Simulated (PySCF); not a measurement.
Gas-phase reaction: 2 NH3 + 2 SiHCl3 → SiH2ClNH2 + SiCl3NH2 + 2 HCl

Computed with PySCF and rigid-rotor harmonic-oscillator thermochemistry at 1 bar. † marks an energy on the PBE0/def2-TZVP geometry and frequencies; other levels use their own. MP2 and CCSD(T) freeze the core. 6-31G* has spherical d functions here. All species are closed-shell singlets. SiH2ClNH2, SiCl3NH2: computed as isolated molecules; such fragments, hydroxides, amides, oligomers or adducts are transient or little studied in the gas. MP2 isn't extrapolated to the basis-set limit. CCSD(T) isn't extrapolated to the basis-set limit.

```csv
level,"ΔH°(298 K), kJ"
CCSD(T)/def2-SVP†,…
CCSD(T)/def2-TZVPP†,…
HF/6-31G*,43
HF/def2-TZVP†,41
MP2/def2-TZVPP†,48
PBE/def2-TZVP†,…
PBE0/def2-TZVP,53
```

Question: Fill in the missing entries.

Answer: 
- CCSD(T)/def2-SVP†, ΔH°(298 K), kJ: 38
- CCSD(T)/def2-TZVPP†, ΔH°(298 K), kJ: 41
- PBE/def2-TZVP†, ΔH°(298 K), kJ: 57
